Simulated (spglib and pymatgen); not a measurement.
**Na$_{3}$Cu$_{2}$SbO$_{6}$ structure problem**

Space group C2/m (No. 12); a = 5.879 Å, b = 8.944 Å, c = 5.955 Å, α = 90.00°, β = 114.88°, γ = 90.00°

```
atom  site  symmetry       x       y       z
----  ----  --------  ------  ------  ------
Na      4h         2  0.5000  0.3274  0.5000
Na      2d       2/m  0.0000  0.5000  0.5000
Cu      4g         2  0.0000  0.3334  0.0000
Sb      2a       2/m  0.0000  0.0000  0.0000
O       8j         1  0.1966  0.1643  0.2265
O       4i         m  0.2459  0.5000  0.1682
```

### Question
Treat the ions as point charges Na +1, Cu +2, Sb +5, O -2: what are the Madelung potentials and the lattice sum per formula unit?

### Answer
Ewald energy -331.35 eV per Na3Cu2SbO6 (-31970 kJ/mol). Potentials: Na (4h) -14.28 V, Na (2d) -12.41 V, Cu (4g) -23.15 V, Sb (2a) -47.91 V, O (8j) 24.22 V, O (4i) 23.96 V (zero of potential: the cell average). This is the point-charge term alone, without repulsion, polarisation or covalency.

The structure is the DFT-relaxed one (GGA, GGA+U or r2SCAN) of Materials Project entry mp-12860. Analysis: spglib and pymatgen, 0.01 Å.
